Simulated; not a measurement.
# B2IrRh (built on the sites of a database entry of BRh): phonons and vibrational spectra, part 2 of 2

Wanted: phonon frequencies of B2IrRh (built on the sites of a database entry of BRh) and what follows from them.

DFT PBEsol, scalar-relativistic, plane waves, PAW.

So far. Step 3 (Relaxing to small forces for the phonons): The largest force component left is 0.58 meV/Å and the pressure is 0.000 GPa, within the tolerances set. The cell now holds 10.16 Å³/atom. The relaxed cell has a = 3.411, c = 4.032 Å (conventional setting).

The structure was built from a prototype and need not be the compound's stable phase.

**4. Modes at Γ**

The zone centre comes first: it holds the modes that light can see, as far as symmetry allows. No field response is asked, since the mesh shows no gap.

Input file input.yaml:

```yaml
crystal:
  lattice:
    - [3.411172528, 0.0, 0.0]
    - [-1.705586264, 2.954162066, 0.0]
    - [0.0, 0.0, 4.0318599559]
  atoms:
    - { symbol: B, position: [0.0, 0.0, 0.0057125957] }
    - { symbol: B, position: [0.0, 0.0, 0.4942874043] }
    - { symbol: Rh, position: [0.6666666667, 0.3333333333, 0.75] }
    - { symbol: Ir, position: [0.3333333333, 0.6666666667, 0.25] }
kpoints:
  mp_grid: { grid: [15, 15, 12] }
hamiltonian:
  xc: pbesol
scf:
  occupations: { method: methfessel_paxton, width: 0.2 }
output:
  eigenvalues: true
phonons:
  method: dfpt
```

Run with:

```sh
> dft run input.yaml --threads 8 --pin off --max-ram 14336MiB --backend cpu --events-out ev --progress --plain --runs-dir out
```

Numbers of over 12 decimals in the logs are rounded to 6 here.

The program printed:

```text
[...]
Crystal: 4 atoms, lattice volume = 40.630 Å³
Basis set: ecut = 420 eV, 793 PW (Γ), exchange–correlation on 48×48×60 points (8 copies of the dense FFT grid, shifted against one another)
Bands: 24, of which v1, the nominal top of the filled ones, is band 20 counted from 1 (19 counted from 0)
Symmetry: 12 space group operations
k-points: 728 of 2700 (irreducible under 2 space group operations, time reversal used)
[...]
SCF iter   1: F=—  HF=-18444.460989 eV  |F-HF|=—  |Δ(HF+E_count)|=         —  Δρ=8.84e-3  dr2=2.91e-2  ethr=1.77e-3  ⟨swp⟩=5.2  Hψ=68321  notcnv=0
[...]
SCF iter   9: F=-18444.452933 eV  HF=-18444.452933 eV  |F-HF|=3.64e-12  |Δ(HF+E_count)|=  1.82e-11  S|Δr|=    0.00e0  Δρ=1.05e-7  dr2=4.94e-12  ethr=1.00e-12  ⟨swp⟩=5.9  Hψ=75415  notcnv=0
the search or the solves at the SCF's close seem to have found levels that the self-consistency loop had missed (the run counts 4). By its estimate they hold under 1e-12 electrons; where the run keeps them, the occupations were computed again with them
SCF 1 converged in 9 iterations: F = -18444.452933 eV  dr2 = 4.94e-12
[...]
DFPT response loops at Γ: preconditioner auto → Kerker (q_TF=auto, 2.721 Å⁻¹) (partly filled bands, converged f_vac=0.000); β = 1.00, the filter's whole step (`scf.mixing.beta` (0.50) is not read by the response loops under this deck's `scf.mixing.preconditioner`; to damp them name `kerker` or `kerker_dos`, under which they read `scf.mixing.beta`, and type it under 1.00, their step now; both keys bind the ground state too); Broyden in place of MSR1
SCF converged after 9 iterations
[...]
Free energy (F): -18444.452933 eV
[...]
Internal energy: -18444.451389 eV  (E = F + TS)
E sigma→0 (E₀):  -18444.452547 eV
Entropy (-TS):   -0.001544 eV (-0.386 meV/atom)
Fermi energy:    20.574690 eV
[...]
--- Band table (eV; the first three rows and the last of 728) ---
  k-point 0: bands = [... 16 lower, 17.0183, 17.6079, 17.6079, 18.1362, 20.2508, 26.0711, 26.5928, 26.5928]
  k-point 1: bands = [... 16 lower, 16.7708, 18.0459, 18.0459, 18.1257, 20.5057, 26.0073, 26.5425, 26.5425]
  k-point 2: bands = [... 16 lower, 16.8025, 18.0870, 18.6405, 18.6405, 21.1675, 25.8407, 26.2880, 26.2880]
  k-point 727: bands = [... 16 lower, 17.9755, 18.6146, 19.3896, 19.8315, 20.8173, 21.8918, 23.8135, 25.7205]
--- Phonons (Γ-DFPT): 6 representative perturbations + reference, on 728 of 2700 k-points (Σ response iterations 21) ---
  k mesh reduced under 2 symmetry operations, with k and −k counted as one. Each operation leaves every solved perturbation unchanged. A smaller set is not used because it would not reduce the number of displacements times k-points to solve
  ASR residual: 4.884e-5 → 0.000e0 eV/Å²; symmetrization residual: 1.091e-6 eV/Å²
  ASR residual per site (eV/Å²): 8.52e-6 8.52e-6 4.88e-5 6.07e-6
  Γ frequencies (cm⁻¹): 0.00 0.00 0.00 186.82 186.82 254.93 274.20 443.78 443.78 495.60 495.60 623.72
  non-analytic LO–TO correction: not included (Born effective charges unavailable; polar crystals: no LO–TO splitting at Γ)
```

It took 60 s on 8 threads of AMD EPYC 7B13 (Zen 3), shared host; peak memory 2.4 GiB.

Reading the cycles: dr2 is the Hartree energy of the density residual (eV), the measure of convergence; HF is the Harris–Foulkes estimate of the energy, which meets the free energy F at convergence.

This step gave:

```yaml
sum_rule_residual_before_enforcement: 4.88e-5 eV/Å²
point_group: -6m2
highest_optical_mode_at_the_zone_centre_no_lo_to_term: 623.7 cm⁻¹
lowest_optical_zone_centre_mode: 186.8 cm⁻¹
```

Patterns of degenerate modes are one choice out of their space. Modes at Γ, with each element's share of the kinetic energy:

```tsv
mode	frequency (cm⁻¹)	symmetry	B %	Rh %	Ir %
1	0.0	acoustic	7	32	61
2	0.0	acoustic	7	32	61
3	0.0	acoustic	7	32	61
4	186.8	E'	0	64	36
5	186.8	E'	0	64	36
6	254.9	A2''	6	55	39
7	274.2	A2''	87	13	0
8	443.8	E''	100	0	0
9	443.8	E''	100	0	0
10	495.6	E'	93	3	4
11	495.6	E'	93	3	4
12	623.7	A1'	100	0	0
```

Displacements in mode 4 (186.8 cm⁻¹), the largest set to 1:
```
B1   0.09  0.00  0.00
B2   0.09  0.00  0.00
Rh3  1.00  0.03  0.00
Ir4 -0.55 -0.02  0.00
```

Displacements in mode 6 (254.9 cm⁻¹), the largest set to 1:
```
B1   0.00  0.00  0.74
B2   0.00  0.00  0.74
Rh3  0.00  0.00  1.00
Ir4  0.00  0.00 -0.62
```

Before it was imposed, the acoustic sum rule was missed by 4.9e-5 eV/Å². Small misses are needed for a sound result but don't prove that mesh and cutoff are converged. The lowest optical mode is real, 187 cm⁻¹.

**5. Response at finite wavevector**

Stability and thermal properties need the whole zone. Linear response on a 3×3×4 q mesh gives force constants as far as a supercell of that size would.

Changes to input.yaml since step 4:

```diff
@@ -20 +20,9 @@
   method: dfpt
+  qmesh: [3, 3, 4]
+  temperatures: { t_max: 1000, t_step: 50 }
+  qpath:
+    path:
+      - [[0.0, 0.0, 0.0], [0.5, 0.0, 0.0], [0.33333333, 0.33333333, 0.0], [0.0, 0.0, 0.0], [0.0, 0.0, 0.5], [0.5, 0.0, 0.5], [0.33333333, 0.33333333, 0.5], [0.0, 0.0, 0.5]]
+      - [[0.5, 0.0, 0.5], [0.5, 0.0, 0.0]]
+      - [[0.33333333, 0.33333333, 0.5], [0.33333333, 0.33333333, 0.0]]
+    npoints: 10
```

The program printed:

```text
Warning: phonons: the dynamical matrix that this run interpolates holds no multipole term above the dipole-dipole one, and a site of this crystal is no centre of inversion, so its interpolated transverse optical and acoustic branches and sound speeds can stay off near Gamma, and the density of states and the thermodynamics with them. What a run solves at a wave vector of phonons.qpoints, Gamma apart, where the deck admits one, is free of this, and under fd what a larger phonons.supercell samples
[...]
Crystal: 4 atoms, lattice volume = 40.630 Å³
Basis set: ecut = 420 eV, 793 PW (Γ), exchange–correlation on 48×48×60 points (8 copies of the dense FFT grid, shifted against one another)
Bands: 24, of which v1, the nominal top of the filled ones, is band 20 counted from 1 (19 counted from 0)
Symmetry: 12 space group operations
k-points: 189 of 2700 (time reversal used)
[...]
SCF iter   1: F=—  HF=-18444.460955 eV  |F-HF|=—  |Δ(HF+E_count)|=         —  Δρ=8.84e-3  dr2=2.91e-2  ethr=1.77e-3  ⟨swp⟩=5.2  Hψ=17661  notcnv=0
[...]
SCF iter   9: F=-18444.452933 eV  HF=-18444.452933 eV  |F-HF|=7.28e-12  |Δ(HF+E_count)|=  1.09e-11  S|Δr|=    0.00e0  Δρ=1.07e-7  dr2=5.20e-12  ethr=1.00e-12  ⟨swp⟩=5.9  Hψ=19657  notcnv=0
[...]
SCF 1 converged in 9 iterations: F = -18444.452933 eV  dr2 = 5.20e-12
[...]
SCF iter   4: F=-18444.452933 eV  HF=-18444.452933 eV  |F-HF|=3.64e-12  |Δ(HF+E_count)|=    0.00e0  S|Δr|=    0.00e0  Δρ=3.87e-8  dr2=6.70e-13  ethr=1.00e-12  ⟨swp⟩=2.0  Hψ=9087  notcnv=0
SCF 2 converged in 4 iterations: F = -18444.452933 eV  dr2 = 6.70e-13
phonons: the bands overlap, so this run is a metal and interpolates without the dipole-dipole term. If the crystal is really an insulator or semiconductor, its LO-TO splitting is missing
NSCF: frozen V_eff on 189 k-points
[...]
DFPT response loops at q = (0, 0, 0) (fractional): preconditioner auto → Kerker (q_TF=auto, 2.721 Å⁻¹) (partly filled bands, converged f_vac=0.000); β = 1.00, the filter's whole step (`scf.mixing.beta` (0.50) is not read by the response loops under this deck's `scf.mixing.preconditioner`; to damp them name `kerker` or `kerker_dos`, under which they read `scf.mixing.beta`, and type it under 1.00, their step now; both keys bind the ground state too); Broyden in place of MSR1
[...]
SCF converged after 9 iterations
[...]
Free energy (F): -18444.452933 eV
[...]
Internal energy: -18444.451389 eV  (E = F + TS)
E sigma→0 (E₀):  -18444.452547 eV
Entropy (-TS):   -0.001544 eV (-0.386 meV/atom)
Fermi energy:    20.574690 eV
[...]
--- Band table (eV; the first three rows and the last of 189) ---
  k-point 0: bands = [... 16 lower, 17.0183, 17.6079, 17.6079, 18.1362, 20.2508, 26.0711, 26.5928, 26.5928]
  k-point 1: bands = [... 16 lower, 16.7708, 18.0459, 18.0459, 18.1257, 20.5057, 26.0073, 26.5425, 26.5425]
  k-point 2: bands = [... 16 lower, 16.8025, 18.0870, 18.6405, 18.6405, 21.1675, 25.8407, 26.2880, 26.2880]
  k-point 188: bands = [... 16 lower, 18.0648, 18.1256, 18.3567, 18.5222, 21.6692, 21.9048, 21.9939, 23.8041]
--- Phonons (Γ-DFPT): 6 representative perturbations + reference (Σ response iterations 21) ---
  ASR residual: 4.728e-5 → 0.000e0 eV/Å²; symmetrization residual: 2.128e-6 eV/Å²
  ASR residual per site (eV/Å²): 7.47e-6 7.47e-6 4.73e-5 3.90e-6
[...]
--- Phonons (arbitrary-q DFPT): 9 irreducible q on the 3×3×4 mesh ---
  q = [0.0000, 0.0000, 0.0000] (star 1, of the zone-centre solve; hermiticity 2.35e-7, symmetrization 5.72e-13): 0.00 0.00 0.00 186.82 186.82 254.93 274.20 443.78 443.78 495.60 495.60 623.72
  q = [0.0000, 0.0000, 0.2500] (star 2, 8 solved perturbations in 6168 linear systems a pass and spin channel, the states on 1440 of 2700 k-point pairs; hermiticity 1.64e-7, symmetrization 1.50e-8): 71.71 71.71 97.09 178.91 178.91 235.83 380.85 460.41 460.41 501.17 501.17 595.18
[...]
q = [0.0000, 0.3333, 0.2500] (star 12, 12 solved perturbations on 1440 of 2700 k-point pairs; hermiticity 2.27e-7, symmetrization 3.97e-8): 105.22 112.77 151.61 175.29 195.90 220.58 332.15 481.06 491.89 497.81 529.72 614.25
[...]
sum rule: each row above includes the acoustic sum rule's correction from the zone centre's row sums; it moved no ω² by more than (0.43 cm⁻¹)²
  mesh force constants: q→R imaginary residual 1.24e-16; ASR residual 4.728e-5 → 0.000e0 eV/Å²; symmetrization residual 5.329e-15 eV/Å²
  interpolated dispersion: 93 rows × 12 modes
  density of states and harmonic sums: on the 21×21×16 q-mesh, interpolated from the force constants of a 3×3×4 supercell (no non-analytic term)
  largest difference from the sums on the solved wave vectors: F 2.06e-2 eV, S 2.78e-5 and C_V 7.14e-6 eV/K
  zero-point energy: 0.241532 eV/cell   skipped modes (ω ≤ 0): 3   left out of the sums: 3.54e-5 of the cell's modes: C_V's classical limit lies that fraction below 3 k_B per atom; for a crystal, a wire or a layer, F and S can be off by more, and a phonons.interpolated_qmesh denser along its periods is the remedy for the sampling
```

The job ended after 12 min (8 threads; peak memory 6.2 GiB; 86 min of CPU time).

This step gave:

| Item | Value |
| --- | --- |
| sum-rule residual before enforcement | 4.73e-5 eV/Å² |
| lowest frequency on the path | 0 cm⁻¹ |
| highest frequency on the path or at a solved wavevector | 677.2 cm⁻¹ |
| mean frequency | 324.7 cm⁻¹ |
| Debye temperature (second moment) | 688 K |
| logarithmic mean frequency | 270.6 cm⁻¹ |
| lowest mode on the q mesh (acoustic modes at Γ apart) | 71.71 cm⁻¹ |
| zero-point energy per atom | 60.38 meV |
| heat capacity at 300 K | 19.86 J/(mol atoms K) |
| vibrational entropy at 300 K | 21.32 J/(mol atoms K) |

Frequencies (cm⁻¹) solved at each irreducible wavevector; negative means imaginary. Frequencies by wavevector, by row:

```tsv
q in reciprocal lattice units	star	mode 1	mode 2	mode 3	mode 4	mode 10	mode 11	mode 12
0 0 0	1	0	0	0	186.8	495.6	495.6	623.7
0 0 0.25	2	71.7	71.7	97.1	178.9	501.2	501.2	595.2
0 0 -0.5	1	117.5	117.5	156	156.9	503	503	549.7
0 0.3333 0	6	101.7	106.3	157	183.2	490.3	548.8	644
0 0.3333 0.25	12	105.2	112.8	151.6	175.3	497.8	529.7	614.2
0 0.3333 -0.5	6	111.2	128.6	130.9	161.7	493.7	541.5	573.6
0.3333 0.3333 0	2	130.9	136.4	151.9	183.2	529.4	560.7	577.6
0.3333 0.3333 0.25	4	117.3	133.8	138.4	194.5	511.4	555.9	572
0.3333 0.3333 -0.5	2	106.7	120.6	160.7	186.4	506.5	550.6	566.7
```

Interpolated from a 3×3×4 q mesh. The phonon branches at the labelled points (cm⁻¹):

```tsv
point	branch 1	branch 2	branch 3	branch 4	branch 9	branch 10	branch 11	branch 12
Γ	0	0	0	187	444	496	496	624
halfway	84	89	143	184	477	492	568	608
M	118	121	159	182	483	501	526	677
halfway	125	128	155	182	499	500	527	643
K	131	136	152	183	498	529	561	578
halfway	96	99	150	179	482	496	573	605
Γ	0	0	0	187	444	496	496	624
halfway	72	72	97	179	460	501	501	595
A	117	117	156	157	478	503	503	550
halfway	116	124	127	160	488	497	529	564
L	110	134	135	162	490	494	550	582
halfway	108	124	151	172	495	498	550	575
H	107	121	161	186	495	506	551	567
halfway	113	121	135	163	491	500	535	566
A	117	117	156	157	478	503	503	550
jump to L	110	134	135	162	490	494	550	582
halfway	115	123	155	174	489	502	518	638
M	118	121	159	182	483	501	526	677
jump to H	107	121	161	186	495	506	551	567
halfway	117	134	138	194	504	511	556	572
K	131	136	152	183	498	529	561	578
```

Tetrahedra on a 21×21×16 mesh, mean over bins of 10 cm-1. Interpolated from a 3×3×4 q mesh. Table of phonon density of states by wavenumber; read off at these points:

```tsv
wavenumber (cm⁻¹)	phonon density of states (1/cm⁻¹/cell)
5	2.0e-5
25	6.0e-4
55	0.00326
75	0.00704
95	0.0157
125	0.0590
145	0.0430
165	0.0209
185	0.0578
215	0.0565
235	0.00655
255	4.9e-4
285	0.00581
305	0.0116
325	0.00766
355	0.0077
375	0.0103
395	0.00259
425	8.3e-4
445	0.00141
465	0.0117
495	0.110
515	0.0101
535	0.0279
555	0.0129
585	0.0147
605	0.0118
625	0.00747
655	0.00301
675	5.5e-4
```

The partial phonon density of states has structure finer than the step of the table below, so its rows give means over 20 cm⁻¹, whole bins alone (the curve runs from -10 to 707 cm⁻¹). Peaks (cm⁻¹: height): B 301.0: 0.0122, 494.8: 0.0963, 539.9: 0.0291; Ir 120.7: 0.0459, 215.4: 0.0139; Rh 111.7: 0.0129, 179.3: 0.0465, 215.4: 0.0370.

Phonopy on the run's constants, 19x19x15 mesh, Gaussian sigma 5.1 cm-1. Interpolated from a 3×3×4 q mesh. Partial phonon density of states against wavenumber; means over each step; values in 1/cm⁻¹/cell:

```tsv
wavenumber (cm⁻¹)	B	Ir	Rh
0	5.0e-7	2.3e-5	1.3e-5
20	2.8e-5	2.9e-4	1.6e-4
40	1.1e-4	0.00110	5.7e-4
60	2.3e-4	0.00266	0.00131
80	3.9e-4	0.00589	0.00262
100	7.1e-4	0.0205	0.00715
120	9.5e-4	0.0423	0.0111
140	6.8e-4	0.0284	0.00663
160	6.3e-4	0.0148	0.0125
180	0.00103	0.00910	0.0381
200	8.1e-4	0.00835	0.0311
220	9.0e-4	0.0114	0.0298
240	1.1e-4	0.00215	0.00464
260	1.3e-4	1.7e-4	2.9e-4
280	0.00417	2.8e-5	1.4e-4
300	0.0105	8.3e-5	2.4e-4
320	0.00762	1.0e-4	3.3e-4
340	0.00691	8.6e-5	3.6e-4
360	0.00807	6.1e-5	4.7e-4
380	0.00653	2.8e-5	3.7e-4
400	0.00219	1.2e-5	8.5e-5
420	0.00106	7.5e-6	2.7e-5
440	0.00140	0	5.6e-6
460	0.0114	5.6e-5	6.8e-5
480	0.0620	6.2e-4	6.2e-4
500	0.0681	0.00107	7.2e-4
520	0.0171	1.7e-4	1.4e-4
540	0.0264	1.5e-4	1.3e-4
560	0.0153	9.0e-5	6.0e-5
580	0.0154	4.3e-5	5.0e-5
600	0.0125	3.7e-5	4.8e-5
620	0.00875	2.7e-5	3.3e-5
640	0.00472	1.1e-5	1.3e-5
660	0.00255	6.5e-7	2.4e-6
680	4.7e-4	0	0
```

Harmonic thermodynamic functions per atom, from the density of states. Interpolated from a 3×3×4 q mesh. Thermodynamic functions, by row:

```tsv
T (K)	F_vib (meV/atom)	S (J/mol-atom/K)	C_V (J/mol-atom/K)
0	60.38	0	0
50	60.22	1.243	3.314
100	58.55	5.394	8.94
200	48.41	14	16.07
300	29.99	21.32	19.86
400	4.68	27.32	21.77
500	-26.3	32.3	22.8
600	-62.02	36.52	23.41
700	-101.8	40.16	23.8
800	-145.1	43.35	24.05
900	-191.5	46.2	24.24
1000	-240.8	48.76	24.37
```

Harmonic mean-square displacement, third of the trace. Interpolated from a 3×3×4 q mesh. Mean square displacements, by row:

```tsv
T (K)	B1 U_eq (Å²)	B2 U_eq (Å²)	Rh3 U_eq (Å²)	Ir4 U_eq (Å²)
0	0.00348	0.00348	9.80e-4	6.80e-4
100	0.00368	0.00368	0.00132	0.00105
300	0.00522	0.00522	0.00303	0.00265
600	0.00875	0.00875	0.00586	0.00519
```

Symmetry leaves 9 wavevectors to solve. The lowest mode among them, the acoustic zeros apart, lies at q = (0, 0, 0.25) and is real, 71.7 cm⁻¹.

**6. Another isotope**

An isotope changes the mass and not the force constants, so no new electronic calculation is needed; the shifts show which modes move this element.

The same force constants with the mass of B changed from 10.810 to 10.013 u (phonopy, no LO-TO term). Both lists are sorted by frequency; levels can cross, so a row need not hold one and the same mode. Modes under 3 cm⁻¹ are left out. Isotope shifts, by row, the first 40 of 45 rows:

```tsv
q	rank	natural mass (cm⁻¹)	changed mass (cm⁻¹)
0 0 0	4	186.8	186.8
0 0 0	5	186.8	186.8
0 0 0	6	254.9	255.3
0 0 0	7	274.2	283.7
0 0 0	8	443.8	461.1
0 0 0	9	443.8	461.1
0 0 0	10	495.6	513.6
0 0 0	11	495.6	513.6
0 0 0	12	623.7	648.1
0 0 0.25	1	71.71	71.86
0 0 0.25	2	71.71	71.86
0 0 0.25	3	97.09	97.2
0 0 0.25	4	178.9	179
0 0 0.25	5	178.9	179
0 0 0.25	6	235.8	235.9
0 0 0.25	7	380.9	395.2
0 0 0.25	8	460.4	478.1
0 0 0.25	9	460.4	478.1
0 0 0.25	10	501.2	519.7
0 0 0.25	11	501.2	519.7
0 0 0.25	12	595.2	618.4
0 0 -0.5	1	117.5	117.6
0 0 -0.5	2	117.5	117.6
0 0 -0.5	3	156	156
0 0 -0.5	4	156.9	157.2
0 0 -0.5	5	156.9	157.2
0 0 -0.5	6	205.2	205.2
0 0 -0.5	7	451	468.5
0 0 -0.5	8	477.6	495.6
0 0 -0.5	9	477.6	495.6
0 0 -0.5	10	503	522
0 0 -0.5	11	503	522
0 0 -0.5	12	549.7	571
0 0.3333 0	1	101.7	101.8
0 0.3333 0	2	106.3	106.3
0 0.3333 0	3	157	157.1
0 0.3333 0	4	183.2	183.3
0 0.3333 0	5	201.7	201.8
0 0.3333 0	6	211.8	211.9
0 0.3333 0	7	285.3	296.3
```

A mode of this element alone would shift by +3.90 %. The highest zone-centre frequency without the field goes from 623.7 to 648.1 cm⁻¹ (+3.9 %). The product of the frequency ratios over all optical modes at Γ is 1.249; the product rule, (m/m′)^(3k/2) (M′/M)^(3/2) with k = 2 such atoms and M the mass of the cell, gives 1.249.

**7. Outcome**

| Property | Result |
| --- | --- |
| space group after relaxation (within 0.01 Å) | P-6m2 |
| volume per atom | 10.2 Å³ |
| electronic character | no gap on this mesh |
| highest optical mode at the zone centre (no LO-TO term) | 624 cm⁻¹ |
| lowest optical zone-centre mode | 187 cm⁻¹ |
| lowest mode on the q mesh (acoustic modes at Γ apart) | 71.7 cm⁻¹ |
| highest frequency on the path or at a solved wavevector | 677 cm⁻¹ |
| zero-point energy per atom | 60.4 meV |
| heat capacity at 300 K | 19.9 J/(mol atoms K) |
| vibrational entropy at 300 K | 21.3 J/(mol atoms K) |
| Debye temperature (second moment) | 688 K |
| imaginary modes on the 3×3×4 q mesh | none |

The structure is a minimum as far as tested: no mode is imaginary at the 9 irreducible wavevectors of the 3×3×4 mesh, and the softest away from the acoustic zeros lies at 72 cm⁻¹. The optical modes at Γ span 187 to 624 cm⁻¹. The highest mode in this list at Γ, 623.7 cm⁻¹, is mostly motion of B (100 % of the kinetic energy). With no gap, or one that is small against the smearing, the frequencies hang on the k mesh and the smearing, most of all near Kohn anomalies. Spin-orbit coupling is left out, which can matter for the heavy elements here. The starting cell was built on a prototype and not taken from a measurement, so the phase need not exist. These are harmonic frequencies at zero temperature: anharmonic shifts, linewidths and thermal expansion are left out.

[Logs are printed without paths, hosts, clocks, repeated set-up lines and the standing remarks that a program may print on its own settings, such as how far it seeks lower states.]

[Hosts, paths, dates, database ids (printed as entryN), source tags and the programs' standing remarks are cut or masked in the printed files.]
